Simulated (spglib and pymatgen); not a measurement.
Space group R3, hexagonal axes (No. 146); a = b = 15.007 Å, c = 9.958 Å, α = β = 90.00°, γ = 120.00°

```json
[
 {"atom": "Cs", "site": "9b", "symmetry": "1", "x": "0.0115", "y": "0.4495", "z": "0.1749"},
 {"atom": "Cs", "site": "3a", "symmetry": "3.", "x": "0.0000", "y": "0.0000", "z": "0.8569"},
 {"atom": "Sr", "site": "3a", "symmetry": "3.", "x": "0.0000", "y": "0.0000", "z": "0.3159"},
 {"atom": "Sn", "site": "9b", "symmetry": "1", "x": "0.2253", "y": "0.3202", "z": "0.1095"},
 {"atom": "Se", "site": "9b", "symmetry": "1", "x": "0.3586", "y": "0.2643", "z": "0.1840"},
 {"atom": "Se", "site": "9b", "symmetry": "1", "x": "0.1709", "y": "0.1154", "z": "0.5378"},
 {"atom": "Se", "site": "9b", "symmetry": "1", "x": "0.0369", "y": "0.1940", "z": "0.1463"}
]
```

### Question
List the strongest reflections for Ag Kα radiation (λ = 0.560885 Å).

### Answer
Simulated powder pattern, Ag Kα, λ = 0.560885 Å (kinematic, ideal powder, no thermal factors, no anomalous dispersion; the 30 strongest lines at most, above 1 %, up to 2θ = 30°):

```tsv
2θ (°)	I/Imax (%)	hkl
4.28	8.2	(1 1 -2 0)
5.91	6.3	(0 2 -2 1)
7.30	6.2	(3 -1 -2 1)+(2 1 -3 1)
8.14	17	(2 0 -2 2)
8.57	18	(2 2 -4 0)
9.20	15	(1 2 -3 2)+(3 -2 -1 2)
9.49	100	(4 -3 -1 1)+(1 3 -4 1)
9.69	34	(0003)
10.60	9.0	(1 1 -2 3)+(2 -1 -1 3)
11.02	46	(3 1 -4 2)+(4 -1 -3 2)
11.27	5.3	(5 -2 -3 1)+(3 2 -5 1)
11.35	5.9	(1 4 -5 0)+(4 1 -5 0)
14.18	11	(6 -1 -5 1)+(5 1 -6 1)
14.95	9.3	(5 -4 -1 3)+(1 4 -5 3)
15.43	5.2	(4 3 -7 1)+(7 -3 -4 1)
15.49	41	(2 5 -7 0)+(5 2 -7 0)
15.74	40	(4 -3 -1 4)+(1 3 -4 4)
16.14	6.4	(3 3 -6 3)+(6 -3 -3 3)
17.68	6.6	(3 5 -8 1)+(7 0 -7 1)
18.20	9.0	(6 2 -8 1)+(8 -2 -6 1)
18.30	23	(2 5 -7 3)+(7 -2 -5 3)
18.52	11	(3 1 -4 5)+(4 -1 -3 5)
18.55	7.0	(8 -3 -5 2)+(0 7 -7 2)
18.96	9.0	(6 -1 -5 4)+(5 1 -6 4)
19.05	5.5	(8 -6 -2 2)+(2 6 -8 2)
21.15	5.7	(1 7 -8 3)+(7 1 -8 3)
22.15	8.5	(6 2 -8 4)+(8 -2 -6 4)
23.98	5.2	(11 -5 -6 1)+(1 9 -10 1)
24.47	5.8	(4 -3 -1 7)+(1 3 -4 7)
27.14	6.9	(11 -5 -6 4)+(1 9 -10 4)
```

Structure: Materials Project mp-1181839, relaxed with DFT. (spglib and pymatgen; tolerance 0.01 Å.)
